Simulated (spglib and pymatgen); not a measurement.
Cs2Se3 in Cmc2₁

Space group Cmc2₁ (No. 36); a = 8.0217 Å, b = 11.6503 Å, c = 8.3834 Å, α = β = γ = 90.00°

| atom | site | symmetry | x | y | z |
|---|---|---|---|---|---|
| Cs | 4a | m.. | 0.0000 | 0.4195 | 0.1800 |
| Cs | 4a | m.. | 0.0000 | 0.0977 | 0.9572 |
| Se | 8b | 1 | 0.2356 | 0.1638 | 0.3335 |
| Se | 4a | m.. | 0.0000 | 0.2078 | 0.4949 |

In the conventional cell, repeated periodically, the Se atom at (0.0000, 0.2078, 0.4949) of the first cell is removed; no atom relaxes.

Question: Give the symmetry of the changed crystal and its independent sites.

Answer: Monoclinic, point group m (order 2, from 4), Pearson symbol mP19. Geometry alone; nothing is said of energy. Sites in one of the equivalent settings:

Space group Pm (No. 6); a = 8.383 Å, b = 8.022 Å, c = 11.650 Å, α = β = γ = 90.00°

```tsv
atom	site	symmetry	x	y	z
Cs	1b	m	0.8200	0.5000	0.0805
Cs	1b	m	0.3200	0.5000	0.9195
Cs	1b	m	0.5428	0.5000	0.5977
Cs	1b	m	0.0428	0.5000	0.4023
Se	2c	1	0.6665	0.2356	0.8362
Se	2c	1	0.1665	0.2356	0.1638
Se	1b	m	0.0051	0.5000	0.7078
Se	1b	m	0.5051	0.5000	0.2922
Cs	1a	m	0.8200	0.0000	0.5805
Cs	1a	m	0.3200	0.0000	0.4195
Cs	1a	m	0.5428	0.0000	0.0977
Cs	1a	m	0.0428	0.0000	0.9023
Se	2c	1	0.6665	0.2644	0.3362
Se	2c	1	0.1665	0.2644	0.6638
Se	1a	m	0.0051	0.0000	0.2078
```

Structure: Materials Project mp-7449, relaxed with DFT. (spglib and pymatgen; tolerance 0.01 Å.)
